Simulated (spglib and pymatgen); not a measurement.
```cif
data_Cl18Cs6V4
_chemical_formula_sum 'Cs6 V4 Cl18'
_space_group_name_H-M_alt 'P63/mmc'
_space_group_IT_number 194
_space_group_name_Hall '-P 6c 2c'
_cell_length_a 7.31203
_cell_length_b 7.31203
_cell_length_c 18.05425
_cell_angle_alpha 90.000
_cell_angle_beta 90.000
_cell_angle_gamma 120.000
loop_
_atom_site_label
_atom_site_type_symbol
_atom_site_symmetry_multiplicity
_atom_site_Wyckoff_symbol
_atom_site_fract_x
_atom_site_fract_y
_atom_site_fract_z
_atom_site_occupancy
Cs1 Cs 2 b 0.00000 0.00000 0.25000 1
Cs2 Cs 4 f 0.33333 0.66667 0.07837 1
V1 V 4 f 0.66667 0.33333 0.15837 1
Cl1 Cl 6 h 0.51801 0.03602 0.25000 1
Cl2 Cl 12 k 0.35488 0.17744 0.09240 1
```

Problem. What layers does a cut along (001) meet, and what is the surface unit cell?

Solution. Surface mesh 7.312 Å × 7.312 Å, angle 120.0°, area 46.30 Å². The stacking repeats (up to a lateral shift) every 18.054 Å. Layers (atoms within 0.1 Å grouped), per mesh:

```
layer  height (Å)   atoms  gap to next (Å)
-----  ----------  ------  ---------------
1            0.00      Cs             0.25
2            0.25     Cl3             1.19
3            1.44       V             1.65
4            3.10  Cl3 Cs             1.65
5            4.75       V             1.19
6            5.94     Cl3             0.25
7            6.20      Cs             2.83
8            9.03      Cs             0.25
9            9.28     Cl3             1.19
10          10.47       V             1.65
11          12.13  Cl3 Cs             1.65
12          13.78       V             1.19
13          14.97     Cl3             0.25
14          15.22      Cs             2.83
```

Coordinates from mp-541084 of the Materials Project (computed, not measured). Worked out with spglib and pymatgen to 0.01 Å.
